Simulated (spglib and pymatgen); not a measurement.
Space group Fm-3m (No. 225); a = b = c = 5.553 Å, α = β = γ = 90.00°

| atom | site | symmetry | x | y | z |
|---|---|---|---|---|---|
| Pr | 4a | m-3m | 0.0000 | 0.0000 | 0.0000 |
| H | 8c | -43m | 0.2500 | 0.2500 | 0.2500 |

**Question.** Which lines does a powder of this crystal give with neutron radiation (λ = 1.5401 Å)?

**Answer.** Simulated powder pattern, neutron, λ = 1.5401 Å (kinematic, ideal powder, no thermal factors, coherent scattering alone; the 30 strongest lines at most, above 1 %, up to 2θ = 90°):

```json
[
 {"2θ (°)": "27.79", "d (Å)": "3.206", "I/Imax (%)": "25", "hkl": "(111)"},
 {"2θ (°)": "32.20", "d (Å)": "2.777", "I/Imax (%)": "100", "hkl": "(200)"},
 {"2θ (°)": "46.18", "d (Å)": "1.963", "I/Imax (%)": "6.0", "hkl": "(220)"},
 {"2θ (°)": "54.76", "d (Å)": "1.674", "I/Imax (%)": "23", "hkl": "(311)"},
 {"2θ (°)": "57.42", "d (Å)": "1.603", "I/Imax (%)": "49", "hkl": "(222)"},
 {"2θ (°)": "67.37", "d (Å)": "1.388", "I/Imax (%)": "1.7", "hkl": "(400)"},
 {"2θ (°)": "74.37", "d (Å)": "1.274", "I/Imax (%)": "15", "hkl": "(331)"},
 {"2θ (°)": "76.65", "d (Å)": "1.242", "I/Imax (%)": "98", "hkl": "(420)"},
 {"2θ (°)": "85.58", "d (Å)": "1.134", "I/Imax (%)": "5.0", "hkl": "(422)"}
]
```

Coordinates from mp-24095 of the Materials Project (computed, not measured). Worked out with spglib and pymatgen to 0.01 Å.
